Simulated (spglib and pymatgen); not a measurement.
**NaEuS$_{2}$ structure problem**

A powder of NaEuS2 is trigonal.

Simulated powder pattern, Ag Kα, λ = 0.560885 Å (kinematic, ideal powder, no thermal factors, no anomalous dispersion; the 18 strongest lines at most, above 1 %, up to 2θ = 30°):

```csv
2θ (°),I/Imax (%)
4.94,66
9.17,42
9.61,28
9.89,9.1
11.18,100
12.23,18
14.67,17
15.66,40
16.01,37
16.43,23
18.18,7.5
18.56,12
19.29,22
20.33,7.8
22.47,14
24.94,23
25.38,18
27.51,14
```

Q: What lattice and cell parameters give these lines?

A: Centring R, a = 4.116 Å, b = 4.116 Å, c = 19.527 Å, α = 90.00°, β = 90.00°, γ = 120.00°. Lines: 4.94° (0003), 9.17° (1 0 -1 1), 9.61° (0 1 -1 2), 9.89° (0006), 11.18° (1 0 -1 4), 12.23° (0 1 -1 5), 14.67° (1 0 -1 7), 15.66° (1 1 -2 0), 16.01° (0 1 -1 8), 16.43° (1 1 -2 3), 18.18° (0 2 -2 1), 18.56° (1 1 -2 6), 19.29° (0 2 -2 4), 20.33° (0 1 -1 11), 22.47° (2 0 -2 8), 24.94° (2 1 -3 4)+(0 1 -1 14), 25.38° (1 1 -2 12), 27.51° (1 2 -3 8). The structure behind the pattern has space group R-3m, hexagonal axes (No. 166); the lines alone need not fix it.

Structure: Materials Project mp-1007910, relaxed with DFT. Analysis: spglib and pymatgen, 0.01 Å.
